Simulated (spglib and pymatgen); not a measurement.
## Rb₆Ge₂O₇ structure problem

```cif
data_Ge4O14Rb12
_chemical_formula_sum 'Rb12 Ge4 O14'
_space_group_name_H-M_alt 'P21/c'
_space_group_IT_number 14
_space_group_name_Hall '-P 2ybc'
_cell_length_a 6.84181
_cell_length_b 9.43985
_cell_length_c 11.55949
_cell_angle_alpha 90.000
_cell_angle_beta 124.822
_cell_angle_gamma 90.000
loop_
_atom_site_label
_atom_site_type_symbol
_atom_site_symmetry_multiplicity
_atom_site_Wyckoff_symbol
_atom_site_fract_x
_atom_site_fract_y
_atom_site_fract_z
_atom_site_occupancy
Rb1 Rb 4 e 0.39930 0.21470 0.27910 1
Rb2 Rb 4 e 0.03540 0.14750 0.41650 1
Rb3 Rb 4 e 0.79230 0.02630 0.04370 1
Ge1 Ge 4 e 0.67790 0.36160 0.12800 1
O1 O 4 e 0.49220 0.21180 0.06460 1
O2 O 2 d 0.50000 0.00000 0.50000 1
O3 O 4 e 0.25650 0.91680 0.20870 1
O4 O 4 e 0.06700 0.83920 0.37230 1
```

Compute the powder pattern for Fe Kα radiation (λ = 1.93735 Å).

Simulated powder pattern, Fe Kα, λ = 1.93735 Å (kinematic, ideal powder, no thermal factors, no anomalous dispersion; the 30 strongest lines at most, above 1 %, up to 2θ = 90°):

```json
[
 {"2θ (°)": "20.15", "I/Imax (%)": "19", "hkl": "(-1 1 1)"},
 {"2θ (°)": "31.10", "I/Imax (%)": "20", "hkl": "(120)"},
 {"2θ (°)": "33.65", "I/Imax (%)": "56", "hkl": "(022)"},
 {"2θ (°)": "35.07", "I/Imax (%)": "85", "hkl": "(-2 1 2)"},
 {"2θ (°)": "36.82", "I/Imax (%)": "64", "hkl": "(-2 1 1)"},
 {"2θ (°)": "37.37", "I/Imax (%)": "16", "hkl": "(-2 1 3)"},
 {"2θ (°)": "37.69", "I/Imax (%)": "24", "hkl": "(013)"},
 {"2θ (°)": "37.85", "I/Imax (%)": "100", "hkl": "(031)"},
 {"2θ (°)": "37.88", "I/Imax (%)": "76", "hkl": "(-1 2 3)"},
 {"2θ (°)": "39.04", "I/Imax (%)": "80", "hkl": "(102)"},
 {"2θ (°)": "39.83", "I/Imax (%)": "23", "hkl": "(-1 0 4)"},
 {"2θ (°)": "40.92", "I/Imax (%)": "21", "hkl": "(112)"},
 {"2θ (°)": "40.95", "I/Imax (%)": "17", "hkl": "(-2 2 2)"},
 {"2θ (°)": "41.33", "I/Imax (%)": "34", "hkl": "(130)"},
 {"2θ (°)": "41.38", "I/Imax (%)": "24", "hkl": "(-2 0 4)"},
 {"2θ (°)": "41.68", "I/Imax (%)": "78", "hkl": "(-1 1 4)"},
 {"2θ (°)": "42.49", "I/Imax (%)": "49", "hkl": "(-2 2 1)"},
 {"2θ (°)": "46.38", "I/Imax (%)": "60", "hkl": "(131)"},
 {"2θ (°)": "47.33", "I/Imax (%)": "24", "hkl": "(220)"},
 {"2θ (°)": "51.23", "I/Imax (%)": "18", "hkl": "(-2 3 3)"},
 {"2θ (°)": "51.47", "I/Imax (%)": "14", "hkl": "(-1 4 1)+(033)"},
 {"2θ (°)": "58.28", "I/Imax (%)": "17", "hkl": "(-3 1 5)"},
 {"2θ (°)": "63.72", "I/Imax (%)": "13", "hkl": "(133)"},
 {"2θ (°)": "65.73", "I/Imax (%)": "20", "hkl": "(-1 5 2)"},
 {"2θ (°)": "66.75", "I/Imax (%)": "14", "hkl": "(025)"},
 {"2θ (°)": "68.78", "I/Imax (%)": "13", "hkl": "(124)"},
 {"2θ (°)": "70.76", "I/Imax (%)": "17", "hkl": "(044)"},
 {"2θ (°)": "73.93", "I/Imax (%)": "16", "hkl": "(-3 4 4)"},
 {"2θ (°)": "74.10", "I/Imax (%)": "15", "hkl": "(-4 2 4)"},
 {"2θ (°)": "83.03", "I/Imax (%)": "15", "hkl": "(161)"}
]
```

The structure is the DFT-relaxed one (GGA, GGA+U or r2SCAN) of Materials Project entry mp-18224. Analysis: spglib and pymatgen, 0.01 Å.
